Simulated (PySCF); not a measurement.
Gas-phase reaction: 2 GaH₃ + 3 Cl₂ → 2 GaCl₃ + 6 H

Energies from PySCF (xtb for GFN2), thermal terms from the rigid-rotor harmonic-oscillator model, ideal gas at 1 bar. † marks an energy on the PBE0/def2-TZVP geometry and frequencies; other levels use their own. MP2 and CCSD(T) freeze the core. 6-31G* has spherical d functions here. Open shells (unrestricted): H (multiplicity 2); the rest are closed-shell singlets. GFN2 has no spin-polarisation term. B3LYP is the form with VWN-RPA correlation. Ga: all electrons, no relativistic terms. GaH₃: computed as isolated molecules; such fragments, hydroxides, amides, oligomers or adducts are transient or little studied in the gas. MP2 isn't extrapolated to the basis-set limit; its ΔH°(298 K) is -141.7 kJ in def2-SVP and -18.0 kJ in def2-TZVPP. CCSD(T) isn't extrapolated to the basis-set limit; its ΔH°(298 K) is -11.0 kJ in def2-SVP and 104.9 kJ in def2-TZVPP. The harmonic model lacks anharmonicity and excited electronic states, which grow with temperature; levels with a mode under 35 cm⁻¹ are left out.

| level | ΔE electronic, kJ | ΔH°(298 K), kJ | ΔS°(298 K), J/K | ΔG°(2500 K), kJ |
|---|---|---|---|---|
| B3LYP/6-31G* | 216 | 154 | 235 | -609 |
| BLYP/def2-TZVP† | 286 | 222 | 235 | -545 |
| CCSD(T)/def2-TZVPP† | 169 | 105 | 235 | -662 |
| GFN2-xTB | 416 | 366 | 240 | -394 |
| HF/def2-TZVP† | -174 | -238 | 235 | -1005 |
| M06-2X/def2-TZVP† | 113 | 49 | 235 | -718 |
| MP2/def2-TZVPP† | 46 | -18 | 235 | -785 |
| PBE/def2-TZVP† | 209 | 145 | 235 | -622 |
| PBE0/def2-QZVP† | 177 | 113 | 235 | -654 |
| PBE0/def2-TZVP | 161 | 97 | 235 | -670 |
| r2SCAN/def2-TZVP† | 155 | 91 | 235 | -676 |
ΔH° is lowest at HF/def2-TZVP† and highest at GFN2-xTB. No reference value is set beside these.
